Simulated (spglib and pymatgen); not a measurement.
# HfMnGe in P-62m

Space group P-62m (No. 189); a = b = 6.7438 Å, c = 3.7691 Å, α = β = 90.00°, γ = 120.00°

| atom | site | symmetry | x | y | z |
|---|---|---|---|---|---|
| Hf | 3g | m2m | 0.5874 | 0.5874 | 0.5000 |
| Mn | 3f | m2m | 0.2479 | 0.2479 | 0.0000 |
| Ge | 2c | -6.. | 0.3333 | 0.6667 | 0.0000 |
| Ge | 1b | -62m | 0.0000 | 0.0000 | 0.5000 |

Problem. Expand the sites to the full conventional cell.

Solution. 9 atoms, in fractional coordinates:

```json
[
 {"atom": "Hf", "x": "0.0000", "y": "0.4126", "z": "0.5000"},
 {"atom": "Hf", "x": "0.4126", "y": "0.0000", "z": "0.5000"},
 {"atom": "Hf", "x": "0.5874", "y": "0.5874", "z": "0.5000"},
 {"atom": "Mn", "x": "0.0000", "y": "0.7521", "z": "0.0000"},
 {"atom": "Mn", "x": "0.2479", "y": "0.2479", "z": "0.0000"},
 {"atom": "Mn", "x": "0.7521", "y": "0.0000", "z": "0.0000"},
 {"atom": "Ge", "x": "0.3333", "y": "0.6667", "z": "0.0000"},
 {"atom": "Ge", "x": "0.6667", "y": "0.3333", "z": "0.0000"},
 {"atom": "Ge", "x": "0.0000", "y": "0.0000", "z": "0.5000"}
]
```

The structure is the DFT-relaxed one (GGA, GGA+U or r2SCAN) of Materials Project entry mp-1080769. Worked out with spglib and pymatgen to 0.01 Å.
